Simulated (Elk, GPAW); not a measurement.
A GPAW input for a self-consistent single point of NaI (P1, 2 atoms in the cell) (DFT PBE, plane waves, GPAW PAW datasets PBE (gpaw-data 1.0.1)):

```python
from ase import Atoms
from ase.units import GPa
from gpaw import GPAW, PW, FermiDirac

atoms = Atoms(['Na', 'I'],
              cell=[[0.000000, 3.218655, 3.218655],
                    [3.218655, 0.000000, 3.218655],
                    [3.218655, 3.218655, 0.000000]],
              positions=[[-0.019228, -0.003109, 0.008330],
                         [3.237883, 3.221764, 3.210325]],
              pbc=True)

calc = GPAW(mode=PW(850),
            xc='PBE',
            kpts=(5, 5, 5),
            occupations=FermiDirac(0.02),
            nbands=-8,
            convergence={'forces': 0.001, 'bands': -6},
            symmetry={'symmorphic': False, 'tolerance': 0.0005},
            maxiter=120,
            txt='-')

atoms.calc = calc

energy = atoms.get_potential_energy()
print('Energy (eV):', round(energy, 6))
forces = atoms.get_forces()
print('Forces (eV/Ang):')
print(forces.round(5))
stress = atoms.get_stress()
print('Stress (GPa, Voigt):', (stress / GPa).round(4))
```

Task: Give the Elk input for the same structure, mesh, smearing and functional.

Result: This is the input that was run; spellings and numerical settings could be chosen otherwise.

```
tasks
  0

xctype
  20

rgkmax
  7.0

stype
  3

swidth
  0.000734986

scale
  8.601779252

avec
    0.0000000000    0.7071067812    0.7071067812
    0.7071067812    0.0000000000    0.7071067812
    0.7071067812    0.7071067812    0.0000000000

sppath
  './'

atoms
  2   : nspecies
  'Na.in'   : spfname
  1   : natoms; atposl, bfcmt below
  0.0037980000  -0.0012100000  -0.0047640000    0.0 0.0 0.0
  'I.in'   : spfname
  1   : natoms; atposl, bfcmt below
  0.4962020000  0.5012100000  0.5047640000    0.0 0.0 0.0

ngridk
  5 5 5
```

Basis settings and potentials, where a program has them, do not carry over. This input uses DFT, PBE, all-electron FP-LAPW, Elk's shipped species files, default APW+lo basis.

The starting cell comes from a database of computed structures (which also holds hypothetical and non-ambient phases and stackings), without a prior relaxation at this level. Its atoms were displaced at random from the sites of space group no. 225.
